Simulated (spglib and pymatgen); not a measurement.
## Si₃(BiO₃)₄: one structure

```
CELL_PARAMETERS angstrom
     -5.13394     5.13394     5.13394
      5.13394    -5.13394     5.13394
      5.13394     5.13394    -5.13394
ATOMIC_POSITIONS crystal
  Si 0.62500 0.37500 0.25000
  Si 0.87500 0.12500 0.75000
  Si 0.25000 0.62500 0.37500
  Si 0.75000 0.87500 0.12500
  Si 0.37500 0.25000 0.62500
  Si 0.12500 0.75000 0.87500
  Bi 0.50000 0.00000 0.33668
  Bi 0.00000 0.83668 0.50000
  Bi 0.16332 0.16332 0.16332
  Bi 0.83668 0.50000 0.00000
  Bi 0.00000 0.33668 0.50000
  Bi 0.50000 0.00000 0.83668
  Bi 0.33668 0.50000 0.00000
  Bi 0.66332 0.66332 0.66332
  O  0.34827 0.19125 0.41938
  O  0.80875 0.72813 0.15702
  O  0.27187 0.92889 0.08062
  O  0.07111 0.65173 0.34298
  O  0.15173 0.57111 0.84298
  O  0.69125 0.84827 0.91938
  O  0.22813 0.30875 0.65702
  O  0.42889 0.77187 0.58062
  O  0.41938 0.34827 0.19125
  O  0.15702 0.80875 0.72813
  O  0.08062 0.27187 0.92889
  O  0.34298 0.07111 0.65173
  O  0.84298 0.15173 0.57111
  O  0.91938 0.69125 0.84827
  O  0.65702 0.22813 0.30875
  O  0.58062 0.42889 0.77187
  O  0.19125 0.41938 0.34827
  O  0.72813 0.15702 0.80875
  O  0.92889 0.08062 0.27187
  O  0.65173 0.34298 0.07111
  O  0.57111 0.84298 0.15173
  O  0.84827 0.91938 0.69125
  O  0.30875 0.65702 0.22813
  O  0.77187 0.58062 0.42889
```

**Question.** Determine the space group and list the independent atoms.

**Answer.** Cubic, point group -43m, Pearson symbol cI76; the primitive cell holds 38 atoms. Sites, in one of the equivalent choices of origin:

Space group I-43d (No. 220); a = b = c = 10.2679 Å, α = β = γ = 90.00°

| atom | site | symmetry | x | y | z |
|---|---|---|---|---|---|
| Si | 12a | -4.. | 0.0000 | 0.2500 | 0.3750 |
| Bi | 16c | .3. | 0.0817 | 0.0817 | 0.0817 |
| O | 48e | 1 | 0.1312 | 0.2882 | 0.0601 |

Structure: Materials Project mp-23331, relaxed with DFT. Analysis: spglib and pymatgen, 0.01 Å.
